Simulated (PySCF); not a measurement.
Gas-phase reaction: 2 C₂H₆ → C₄H₁₀ (isobutane) + H₂

Computed with PySCF and rigid-rotor harmonic-oscillator thermochemistry at 1 bar. Table values come from the NASA 1993 polynomials. † marks an energy on the PBE0/def2-TZVP geometry and frequencies; other levels use their own. CCSD(T) freezes the core. 6-31G* has spherical d functions here. All species are closed-shell singlets. B3LYP is the form with VWN-RPA correlation. CCSD(T) isn't extrapolated to the basis-set limit. The harmonic model lacks anharmonicity and excited electronic states, which grow with temperature; levels with a mode under 35 cm⁻¹ are left out. Internal rotation in C₂H₆, C₄H₁₀ (isobutane) is treated as a harmonic vibration of one conformer, which makes the entropy rough.

log10 K (1 bar standard state):

| T (K) | table | B3LYP/def2-TZVP† | CCSD(T)/def2-SVP† | HF/6-31G* | PBE/def2-SVP | r2SCAN/def2-TZVP† |
|---|---|---|---|---|---|---|
| 500 | -5.0 | -7.1 | -5.4 | -8.4 | -6.0 | -5.5 |
| 600 | -4.3 | -6.1 | -4.6 | -7.2 | -5.2 | -4.8 |
| 1600 | -1.9 | -2.6 | -2.0 | -3.0 | -2.2 | -2.1 |
| 1800 | -1.7 | -2.3 | -1.8 | -2.7 | -2.0 | -1.9 |
| 2500 | -1.2 | -1.7 | -1.3 | -2.0 | -1.5 | -1.4 |
Ten kJ in ΔG° is worth 1.04 decades in K at 500 K and 0.21 at 2500 K.
